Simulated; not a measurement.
Step by step: formation energy of BaSnF4 (P4/nmm) from the elements

We look at the formation energy of BaSnF4 (P4/nmm) from the elements. Reaction: Sn (white tin) + Ba (bcc) + 2 F2 (gas) → BaSnF4 (P4/nmm). A negative value means that the right-hand side lies lower. The value is per atom of the solid.

BaSnF4 (P4/nmm), 12 atoms in the cell; this is a cell from a database of computed structures that this text hasn't matched to a measured one. Conventional cell: a = b = 4.3997 Å, c = 10.8941 Å, α = β = γ = 90.00°.

The program with PAW potentials; structures come from PBE+D3(BJ) relaxations, nuclei static, no net charge. The program runs with its default PAW set. The runs are scalar-relativistic, without spin-orbit coupling.

Total energies of the cells in eV, at zero smearing width. They compare only within one column; the weights balance every element.

```tsv
cell	atoms	weight	PBE+D3(BJ)
BaSnF4 (P4/nmm)	12	+1	-30430.98296
Sn (white tin)	2	−1	-12049.10482
Ba (bcc)	1	−2	-5949.74340
F2 (gas)	2	−4	-1611.19155
```

PBE+D3(BJ): (-30430.98296) − (-12049.10482) − 2 × (-5949.74340) − 4 × (-1611.19155) = -37.625 eV; dividing by 12 atoms gives -3.14 eV/atom.

What follows from the PBE+D3(BJ) value: A formula unit of BaSnF4 has 6 atoms, so it forms with -3.1354 × 6 = -18.812 eV, or -1815.1 kJ/mol at 96.485 kJ/mol per eV.
